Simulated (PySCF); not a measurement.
Gas-phase reaction: 3 SnHCl3 → 2 SnCl3 + 2 Cl + SnH3Cl

Method: PySCF energies plus ideal-gas RRHO corrections (1 bar). † marks an energy on the PBE0/def2-TZVP geometry and frequencies; other levels use their own. Open shells (unrestricted): SnCl3 (multiplicity 2), Cl (multiplicity 2); the rest are closed-shell singlets. Spin-orbit splitting is ignored; it lowers the true energy and changes the entropy of Cl. Sn: scalar-relativistic def2 core potential, no spin-orbit coupling. SnHCl3, SnCl3, SnH3Cl: computed as isolated molecules; such fragments, hydroxides, amides, oligomers or adducts are transient or little studied in the gas.

LDA/def2-TZVP† gives ΔH°(298 K) = 799 kJ.

Task: What do PBE0/def2-TZVP, PBE0/def2-SVP†, BLYP/def2-TZVP† give?

Result: PBE0/def2-TZVP: 698 kJ; PBE0/def2-SVP†: 683 kJ; BLYP/def2-TZVP†: 617 kJ. For scale, ΔH°(298 K) is 799 kJ at this level, 726 kJ at ωB97M-V/def2-TZVP†, and runs from 459 to 799 kJ over the 17 levels computed.
